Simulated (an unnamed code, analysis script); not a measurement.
# LaCo2P2: energy and field at fixed moment, checked by hand

For LaCo2P2, rebuild E(M) from the holding fields alone, and find where a free run should settle.

Main program and level: unnamed code; PBE, PAW set soft_2.

## 1. Starting point

Symmetry: I4/mmm, No. 139, tetragonal system. Conventional cell: a = 3.800 Å, b = 3.800 Å, c = 11.014 Å, α = 90.00°, β = 90.00°, γ = 90.00°. Nearest to La lie 8 P at 3.15 Å and 8 Co at 3.35 Å. Co has 4 P at 2.20 Å and 4 Co at 2.69 Å and 4 La at 3.35 Å nearest. P has 4 Co at 2.20 Å and 4 La at 3.15 Å nearest. Farther neighbours are not listed.

The cell comes from the Materials Project, a database of computed structures, and the real compound, where it exists, may take another one.

The cell of this run holds 5 atoms, 2 of them with a starting moment; values «a cell» refer to the cell of the run in question.

## 2. One of the runs

Contents of input.yaml:

```yaml
crystal:
  lattice:
    - [-1.9001893235, 1.9001893235, 5.5070500327]
    - [1.9001893235, -1.9001893235, 5.5070500327]
    - [1.9001893235, 1.9001893235, -5.5070500327]
  atoms:
    - { symbol: La, position: [0.0, 0.0, 0.0] }
    - { symbol: Co, position: [0.75, 0.25, 0.5], spin: 0.1665 }
    - { symbol: Co, position: [0.25, 0.75, 0.5], spin: 0.1665 }
    - { symbol: P, position: [0.35034909, 0.35034909, 0.0] }
    - { symbol: P, position: [0.64965091, 0.64965091, 0.0] }
magnetization:
  spin_polarized: true
  initial_magnetization: 0.333
  spin_locking: { lock_magnetization: hard }
kpoints:
  mp_grid: { grid: [14, 14, 14] }
hamiltonian:
  xc: pbe
scf:
  occupations: { method: fermi_dirac, width: 0.05 }
  max_iter: 120
  convergence: { dr2_threshold: 1.0e-08 }
basis:
  ecutwfc: 420.0
```

On the command line:

```sh
$ dft run input.yaml --threads 1 --pin off --max-ram 2560MiB --backend cpu --events-out ev --progress --plain --runs-dir out
```

Numbers of over 12 decimals in the logs are rounded to 6 here.

Output:

```text
[...]
E_nonlocal   = 1074.237000
  E_hartree    = 3994.953018
  E_xc         = -585.617637
  E_vxc        = -686.740856  (∫ρ·V_xc dr)
  E_paw        = -9589.234496  (= ΣΔE_a)
  E_vpaw       = -1062.886410  (= ΣTr[D̂ρ^β])
  E_aug_tail   = 0.000188  (compensation charges beyond the density's cutoff)
  E_ewald      = -5024.338922
  E_smearing   = -0.042080  (= −TS)
  E_closure    = -0.000000  (closes the sum)
  Σ components = -18018.769315   (vs F -18018.769315, Δ=0.00e0)
[key lines of the parts left out:]
SCF converged after 15 iterations
Magnetization: 0.3330 μB (27.6665 up, 27.3335 down)
Free energy (F): -18018.769315 eV
Fermi energy:    14.426427 (↑ 14.346469, ↓ 14.506384) eV
```

It took 2.1 min on 1 thread of Arm Neoverse V2, shared host; peak memory 1.1 GiB.

## 3. The table

The runs differ in the fixed total moment M alone. Energies count from a run without spin. The field is B = (E_F↑ − E_F↓)/2μB.

| M (μB a cell) | E (meV a cell) | B (T) |
| --- | --- | --- |
| 0.333 | -14.85 | -1381 |
| 0.667 | -44.47 | -1429 |
| 1 | -61.48 | -208 |
| 1.333 | -51.59 | 1168 |
| 1.667 | -19.07 | 2149 |
| 2 | 30.30 | 2968 |
| 2.333 | 95.94 | 3874 |
| 2.667 | ? | 5074 |
| 3 | 294.54 | 6681 |

Wanted: E at M = 2.667 μB.

## 4. The relation

Moving δN electrons from the down to the up channel costs (E_F↑ − E_F↓) δN and raises M by 2 μB δN, so dE/dM = (E_F↑ − E_F↓)/2μB = B, and one tesla is 0.05788 meV per μB. Between neighbours the trapezoid rule gives ΔE ≈ ½ (B₁ + B₂) ΔM × 0.05788:

| from M | to M | ΔE by the rule (meV) | ΔE of the runs (meV) |
| --- | --- | --- | --- |
| 0.333 | 0.667 | -27.16 | -29.62 |
| 0.667 | 1 | -15.78 | -17.01 |
| 1 | 1.333 | 9.25 | 9.89 |
| 1.333 | 1.667 | 32.06 | 32.52 |
| 1.667 | 2 | 49.32 | 49.37 |
| 2 | 2.333 | 65.95 | 65.64 |
| 2.333 | 2.667 | 86.50 | ? |
| 2.667 | 3 | 113.30 | ? |

So E(2.667) ≈ 95.94 + ½ × (3874 + 5074) × 0.334 × 0.05788 = 182.4 meV.

## 5. Where the field vanishes

B changes sign from negative to positive between 1 and 1.333 μB, a minimum of E. Linear interpolation puts B = 0 at M = 1 + 208 × 0.333 / 1376 = 1.05 μB.

## 6. Summary of results

| Quantity | Value |
| --- | --- |
| predicted energy | 182 meV |
| computed energy | 182 meV |
| moment at B = 0, by hand and by a free run | 1.05 and 1.05 μB |

**Reading.** The rule predicts 182.4 meV, and the run gave 181.8 meV; the trapezoid rule takes B as linear between the points. A free run settled at 1.05 μB, against 1.05 μB by hand. Only parallel starts were used; spin–orbit coupling and spin fluctuations are left out. Energies are free energies at a smearing of 0.05 eV, and with partly filled levels differences shift, at times strongly, as the smearing goes to zero.

[Logs and program files are shortened in this print: banners, set-up blocks, solver, clock and traceback lines can be left out without a mark of their own.]

[Logs are printed without paths, hosts, clocks, repeated set-up lines and the standing remarks that a program may print on its own settings, such as how far it seeks lower states.]

[Hosts, paths, dates, database ids (printed as entryN), source tags and the programs' standing remarks are cut or masked in the printed files.]
